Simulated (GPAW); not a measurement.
Consider wurtzite (AlN)1-x(InN)x, x = 0.25.

```cif
data_structure
_symmetry_space_group_name_H-M 'P 1'
_symmetry_Int_Tables_number 1
_cell_length_a 6.4405
_cell_length_b 5.5776
_cell_length_c 5.1623
_cell_angle_alpha 90.000
_cell_angle_beta 90.000
_cell_angle_gamma 90.000
_cell_volume 185.44
loop_
_atom_site_label
_atom_site_type_symbol
_atom_site_fract_x
_atom_site_fract_y
_atom_site_fract_z
_atom_site_occupancy
Al1 Al 0.00033 0.00390 0.99962 1
N2 N 0.02039 0.31947 0.13327 1
Al3 Al 0.99879 0.32919 0.49992 1
N4 N 0.97885 0.01347 0.63282 1
Al5 Al 0.24973 0.48836 0.99885 1
N6 N 0.24984 0.82523 0.08012 1
In7 In 0.24955 0.83058 0.50242 1
N8 N 0.24953 0.46578 0.63105 1
Al9 Al 0.49916 0.00395 0.99966 1
N10 N 0.47913 0.31952 0.13313 1
Al11 Al 0.50009 0.32917 0.49979 1
N12 N 0.52008 0.01352 0.63279 1
In13 In 0.74976 0.50256 0.00292 1
N14 N 0.74968 0.86727 0.13143 1
Al15 Al 0.74948 0.84455 0.49909 1
N16 N 0.74938 0.50775 0.58114 1
```

Absorber: atom 2, with 1 Al at 1.88 Å, 2 Al at 1.89 Å and 1 In at 2.13 Å (distorted tetrahedral). Method: GPAW, LDA, excited-electron core hole (neutral cell), 16-atom cell with 5.2 Å between holes, 4×4×4 k points, dipole transitions, Gaussian full width 0.9 eV up to 4 eV, rising linearly to 3.5 eV at 25 eV.

Q: Predict the near-edge structure at the N K edge.

Main maxima up to 24 eV above the zero (height): 2.2 eV (1.12), 3.9 eV (1.62), 6.2 eV (1.97), 8.0 eV (1.87) and 22.5 eV (1.14). A K edge sees empty p states on the absorber. The total-energy difference is 402.44 eV. One term is added: -7.76 eV, since the hole is spin-paired here and a spin-polarised one costs that much less in the free atom (computed apart). The photon energy is then 394.69 eV. The functional leaves an error in such absolute values: in the free atom LDA prices this hole 3.5 eV below PBE (computed apart), and PBE is itself good to a few eV.

The N K spectrum (energy from the bottom of the conduction band, which holds the excited electron; intensity scaled to a mean of 1 over the first 20 eV):

```csv
E (eV),isotropic,ε ∥ x,ε ∥ y,ε ∥ z
-2.0,0.00,0.00,0.00,0.00
-1.5,0.00,0.00,0.00,0.00
-1.0,0.00,0.00,0.00,0.00
-0.5,0.00,0.00,0.00,0.00
0.0,0.01,0.02,0.01,0.01
0.5,0.07,0.12,0.05,0.03
1.0,0.25,0.41,0.18,0.15
1.5,0.65,1.04,0.52,0.39
2.0,1.07,1.55,0.95,0.71
2.5,1.06,1.22,0.98,0.98
3.0,1.16,1.05,1.13,1.31
3.5,1.50,1.65,1.49,1.37
4.0,1.62,1.89,1.75,1.21
4.5,1.53,1.62,1.83,1.15
5.0,1.64,1.60,1.92,1.41
5.5,1.80,1.54,2.09,1.76
6.0,1.95,1.55,2.19,2.11
6.5,1.90,1.54,1.95,2.20
7.0,1.71,1.42,1.61,2.09
7.5,1.77,1.49,1.60,2.22
8.0,1.87,1.65,1.69,2.28
8.5,1.74,1.64,1.60,1.97
9.0,1.48,1.52,1.40,1.52
9.5,1.23,1.38,1.21,1.11
10.0,1.06,1.30,1.06,0.81
10.5,0.95,1.25,0.94,0.65
11.0,0.86,1.15,0.81,0.62
11.5,0.78,1.00,0.70,0.65
12.0,0.70,0.83,0.59,0.67
12.5,0.60,0.67,0.50,0.63
13.0,0.50,0.52,0.43,0.55
13.5,0.43,0.42,0.39,0.48
14.0,0.41,0.37,0.40,0.46
14.5,0.42,0.37,0.43,0.46
15.0,0.44,0.38,0.46,0.48
15.5,0.46,0.40,0.48,0.51
16.0,0.50,0.41,0.51,0.57
16.5,0.54,0.43,0.55,0.65
17.0,0.61,0.46,0.61,0.74
17.5,0.68,0.52,0.69,0.84
18.0,0.77,0.59,0.79,0.93
18.5,0.85,0.67,0.88,0.98
19.0,0.91,0.74,0.96,1.01
19.5,0.95,0.80,1.04,1.02
20.0,0.99,0.84,1.11,1.02
20.5,1.03,0.87,1.17,1.04
21.0,1.07,0.91,1.22,1.07
21.5,1.10,0.94,1.25,1.12
22.0,1.13,0.96,1.25,1.18
22.5,1.14,0.97,1.22,1.23
23.0,1.13,0.96,1.17,1.26
23.5,1.10,0.92,1.12,1.25
24.0,1.04,0.87,1.06,1.19
24.5,0.97,0.82,1.01,1.10
25.0,0.90,0.76,0.95,0.99
25.5,0.83,0.72,0.91,0.88
26.0,0.78,0.70,0.86,0.78
```

The holes are only 5.2 Å apart, so the shape is probably not converged with cell size; no larger cell was run here. The mesh is coarse (0.30 Å⁻¹ between points), so small maxima may be mesh ripples.

Measured cost of this study's runs, whether or not they are used above (GPAW, LDA, Al3InN4, 16 atoms, cutoff 500 eV), all on 4 MPI ranks of Arm Neoverse V1, shared host:

| run | k-mesh | spectrum's k-mesh | empty bands | core hole | wall time |
| --- | --- | --- | --- | --- | --- |
| SCF | 4×5×5 | – | – | – | 1.9 min |
| core-level spectrum | 3×3×3 | 4×4×4 | 97 | XCH | 2.4 min |

[Banner, clock and machine lines of the logs are left out without a mark of their own.]

[Logs are printed without paths, hosts, clocks, repeated set-up lines and the standing remarks that a program may print on its own settings, such as how far it seeks lower states.]

[Hosts, paths, dates, database ids (printed as entryN), source tags and the programs' standing remarks are cut or masked in the printed files.]

[Lists of maxima count a maximum above −3 eV only where it reaches 4 % of the highest in the window and stands out from its surroundings by 2 % of it (1.5 % where it reaches 55 %); shoulders and weaker maxima are passed over, and of the rest the first, up to two pre-edge ones and the few strongest are named.]
